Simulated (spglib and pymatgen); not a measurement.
# Ca2Co3O8 in C2/m

```cif
data_Ca4Co6O16
_chemical_formula_sum 'Ca4 Co6 O16'
_space_group_name_H-M_alt 'C2/m'
_space_group_IT_number 12
_space_group_name_Hall '-C 2y'
_cell_length_a 10.91252
_cell_length_b 5.72080
_cell_length_c 4.89352
_cell_angle_alpha 90.000
_cell_angle_beta 109.346
_cell_angle_gamma 90.000
loop_
_atom_site_label
_atom_site_type_symbol
_atom_site_symmetry_multiplicity
_atom_site_Wyckoff_symbol
_atom_site_fract_x
_atom_site_fract_y
_atom_site_fract_z
_atom_site_occupancy
Ca1 Ca 4 i 0.27263 0.00000 0.32647 1
Co1 Co 2 c 0.50000 0.50000 0.50000 1
Co2 Co 4 g 0.00000 0.25698 0.00000 1
O1 O 4 i 0.39992 0.00000 0.03851 1
O2 O 4 i 0.09547 0.00000 0.90296 1
O3 O 8 j 0.09753 0.22258 0.39090 1
```

Task: How many optical modes are there at Γ, of which symmetry, and which show in IR and Raman spectra?

Result: Point group 2/m, 13 atoms in the primitive cell, 39 modes. Γ = 10Ag + 8Bg + 8Au + 13Bu. Acoustic: Au + 2Bu. IR active: 7Au + 11Bu. Raman active: 10Ag + 8Bg. Silent: none. (Labels as in phonopy's character tables, standard setting.)

Structure: Materials Project mp-1408395, relaxed with DFT. Analysis: spglib and pymatgen, 0.01 Å.
